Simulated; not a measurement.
The program is run on NaHfMg6 (P1, 8 atoms in the cell), and the run fails. The aim is a self-consistent single point with DFT, PBEsol, plane waves, default PAW files made with PBE.

Cell that was meant: a = 5.1792 Å, b = 6.4542 Å, c = 6.4542 Å, α = 60.04°, β = 90.00°, γ = 90.00°.

Part of the input:

Input for the program:
```yaml
    - { symbol: Mg, position_ang: [2.598985, 1.595636, 4.665215] }
    - { symbol: Mg, position_ang: [2.613678, -0.002348, 1.810458] }
    - { symbol: Hf, position_ang: [2.603600, 0.004954, 7.320160] }
basis:
  ecutwfc: 40
kpoints:
  mp_grid:
    grid: [5, 4, 4]
```

The program printed (abridged):

```
SCF iter   1: F=—  HF=-25580.736555 eV  |F-HF|=—  |Δ(HF+E_count)|=         —  Δρ=1.87e0  dr2=5.61e3  ethr=1.77e-3  ⟨swp⟩=1.0  Hψ=4493  notcnv=0
all-band conjugate gradients solve this SCF's bands
preconditioner: auto → LDOS
SCF iter   2: F=—  HF=-19236.565803 eV  |F-HF|=—  |Δ(HF+E_count)|=    6.34e3  Δρ=2.27e-1  dr2=2.20e2  ethr=1.77e-3  ⟨swp⟩=11.4  Hψ=16228  notcnv=0  defer=104
   [... lines left out ...]
SCF iter  11: F=—  HF=-19093.486673 eV  |F-HF|=—  |Δ(HF+E_count)|=   3.21e-6  Δρ=1.82e-5  dr2=8.62e-7  ethr=9.19e-9  ⟨swp⟩=2.0  Hψ=3189  notcnv=0  defer=147
SCF iter  12: F=—  HF=-19093.486673 eV  |F-HF|=—  |Δ(HF+E_count)|=   3.60e-7  Δρ=4.98e-6  dr2=1.30e-7  ethr=1.05e-10  ⟨swp⟩=15.5  Hψ=10929  notcnv=0
SCF iter  13: F=-19093.486673 eV  HF=-19093.486673 eV  |F-HF|=1.63e-9  |Δ(HF+E_count)|=   4.28e-8  Δρ=7.85e-7  dr2=2.11e-9  ethr=1.05e-10  ⟨swp⟩=3.0  Hψ=5837  notcnv=0
Error: refused after 13 iterations: one_centre_occupation = 2.95e0 (threshold 2.00e0); read on the Na atom at site 0 (counted from 0), in its partial waves of l = 1. The loop had accepted its state. The figure is how many electrons the atom's PAW partial-wave expansion lays in one spin orbital inside its sphere. Of a state that the partial waves describe, at an atom whose sphere does not reach far into another's, it is at most what a level can hold: about one, and more with the corrected tetrahedra; the threshold leaves room over one. Most likely the run has filled a ghost state, a level that the dataset's projectors bind and the atom lacks (a dataset that is sound under one [...]
```

What is wrong, and how is it fixed?

The fault is this: a cutoff meant in Ry typed as a bare number, read as eV. A bare number is read in the key's own unit, and eV, Ry (13.6 eV) and Ha (27.2 eV) lie far apart, so the setting ends up far from the one that was meant. To fix it, convert the value to the unit that the key expects. The run ended without a result after 13 iterations.

An input that runs soundly differs in these lines (not the only fix; some lines may just follow from the change or write a value another way):
```diff
-basis:
-  ecutwfc: 40
```

With that input, the run converged in 8 iterations: free energy E − TS (on the zero of these files) -28544.5379 eV; Fermi level (on the code's own zero) 6.79 eV; pressure -0.70 GPa; largest force (vector length) 0.304 eV/Å (DFT, PBEsol, plane waves, default PAW files made with PBE).

On the sound input: the starting cell comes from a database of computed structures (which also holds hypothetical and non-ambient phases and stackings), without a prior relaxation at this level. Its atoms were displaced at random from the sites of space group no. 38. Spin-orbit coupling is off. The program's pressure includes its estimate of the finite-basis (Pulay) stress.
